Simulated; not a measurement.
Mean-square displacements in Si, cell Si64, brought to this temperature after a much hotter stage [in the run: mean temperature 2126 K (target 2110 K); density 2.32 g/cm³; mean pressure -0.7 GPa against a target of 0; one k-point, which a denser mesh shifts by 0.1 GPa in pressure and 0.09 eV/Å in forces], at 2126 K. Calculation: r2SCAN (plane waves, PAW).

```json
[
 {"t (ps)": "0.022", "MSD Si (Å²)": "0.084"},
 {"t (ps)": "0.032", "MSD Si (Å²)": "0.164"},
 {"t (ps)": "0.048", "MSD Si (Å²)": "0.324"},
 {"t (ps)": "0.070", "MSD Si (Å²)": "0.572"},
 {"t (ps)": "0.102", "MSD Si (Å²)": "0.977"},
 {"t (ps)": "0.148", "MSD Si (Å²)": "1.65"},
 {"t (ps)": "0.218", "MSD Si (Å²)": "2.76"},
 {"t (ps)": "0.316", "MSD Si (Å²)": "4.46"},
 {"t (ps)": "0.462", "MSD Si (Å²)": "7.10"},
 {"t (ps)": "0.672", "MSD Si (Å²)": "11.0"},
 {"t (ps)": "0.978", "MSD Si (Å²)": "16.9"},
 {"t (ps)": "1.426", "MSD Si (Å²)": "25.3"},
 {"t (ps)": "2.076", "MSD Si (Å²)": "36.0"},
 {"t (ps)": "3.022", "MSD Si (Å²)": "52.1"}
]
```

Task: Which species diffuse, and with what coefficients (D = slope/6 at long times)?

Result: All species diffuse (liquid). D(Si) = 28 × 10⁻⁵ cm²/s (± 8 % between four groups of atoms) (1 Å²/ps = 10⁻⁴ cm²/s; fit over 20 to 60 % of the run; no finite-size correction, which would raise a liquid's D by some tens of per cent).
